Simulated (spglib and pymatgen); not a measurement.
Film: CeCoSi2, Cmcm (No. 63), a = 4.0506 Å, b = 16.3637 Å, c = 4.0024 Å, α = β = γ = 90.00°.

Substrate: Cu, Fm-3m (No. 225), a = b = c = 3.5774 Å, α = β = γ = 90.00°; face (110).

**Question.** How well do low-index faces of CeCoSi2 match Cu (110)? Give a small common cell within about 3 % in length and 1 % in angle.

**Answer.** This is not unique; one that fits is lattice matching after Zur and McGill, cells up to 250 Å², about 3 % in length and 1 % in angle, strain as put on the film; geometry alone, chemistry at the interface ignored.

```csv
film face,film meshes,substrate meshes,area (Å²),side 1 (Å),side 2 (Å),angle (°),strain 1 (%),strain 2 (%)
(100),3,22,199.1,11.86,16.78,90.0,-1.2,+2.5
(010),8,14,126.7,8.76,14.53,84.2,-2.3,-0.1
(001),5,19,171.9,10.43,16.59,83.6,+2.3,+1.3
(110),3,11,99.5,8.39,11.86,90.0,-0.5,-1.2
```

Cu: Coordinates from mp-30 of the Materials Project (computed, not measured).

Coordinates from mp-7095 of the Materials Project (computed, not measured). By spglib and pymatgen, symprec 0.01 Å.
